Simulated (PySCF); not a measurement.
Gas-phase reaction: 2 SiHCl₂ + i-Si₄H₁₀ → 2 c-Si₃H₆ + 4 Cl

Computed with PySCF and rigid-rotor harmonic-oscillator thermochemistry at 1 bar. † marks an energy on the PBE0/def2-TZVP geometry and frequencies; other levels use their own. MP2 freezes the core. 6-31G* has spherical d functions here. Open shells (unrestricted): SiHCl₂ (multiplicity 2), Cl (multiplicity 2); the rest are closed-shell singlets. Spin-orbit splitting is ignored; it lowers the true energy and changes the entropy of Cl. B3LYP is the form with VWN-RPA correlation. SiHCl₂, c-Si₃H₆: computed as isolated molecules; such fragments, hydroxides, amides, oligomers or adducts are transient or little studied in the gas. MP2 isn't extrapolated to the basis-set limit.

```tsv
level	ΔH°(298 K), kJ
B3LYP/6-31G*	1081
B3LYP/def2-TZVP†	…
BLYP/def2-TZVP†	…
HF/6-31G*	…
MP2/def2-TZVPP†	…
PBE0/def2-SVP†	1121
PBE0/def2-TZVP	1156
r2SCAN/def2-TZVP†	1188
ωB97M-V/def2-TZVP†	1182
ωB97X-V/def2-TZVP†	1163
```

Task: Some entries are withheld; supply them.

Result: 
- B3LYP/def2-TZVP†, ΔH°(298 K), kJ: 1131
- BLYP/def2-TZVP†, ΔH°(298 K), kJ: 1122
- HF/6-31G*, ΔH°(298 K), kJ: 913
- MP2/def2-TZVPP†, ΔH°(298 K), kJ: 1206
